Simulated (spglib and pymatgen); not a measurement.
```cif
data_Ce6N12Ta4
_chemical_formula_sum 'Ce6 Ta4 N12'
_space_group_name_H-M_alt 'I4/mmm'
_space_group_IT_number 139
_space_group_name_Hall '-I 4 2'
_cell_length_a 4.02783
_cell_length_b 4.02783
_cell_length_c 19.80687
_cell_angle_alpha 90.000
_cell_angle_beta 90.000
_cell_angle_gamma 90.000
loop_
_atom_site_label
_atom_site_type_symbol
_atom_site_symmetry_multiplicity
_atom_site_Wyckoff_symbol
_atom_site_fract_x
_atom_site_fract_y
_atom_site_fract_z
_atom_site_occupancy
Ce1 Ce 2 a 0.00000 0.00000 0.00000 1
Ce2 Ce 4 e 0.00000 0.00000 0.18260 1
Ta1 Ta 4 e 0.00000 0.00000 0.40035 1
N1 N 8 g 0.00000 0.50000 0.08255 1
N2 N 4 e 0.00000 0.00000 0.30127 1
```

Q: How many optical modes are there at Γ, of which symmetry, and which show in IR and Raman spectra?

A: Point group 4/mmm, 11 atoms in the primitive cell, 33 modes. Γ = 4A1g + B1g + 5Eg + 5A2u + B2u + 6Eu. Acoustic: A2u + Eu. IR active: 4A2u + 5Eu. Raman active: 4A1g + B1g + 5Eg. Silent: B2u. (Labels as in phonopy's character tables, standard setting.)

Coordinates from mp-867221 of the Materials Project (computed, not measured). (spglib and pymatgen; tolerance 0.01 Å.)
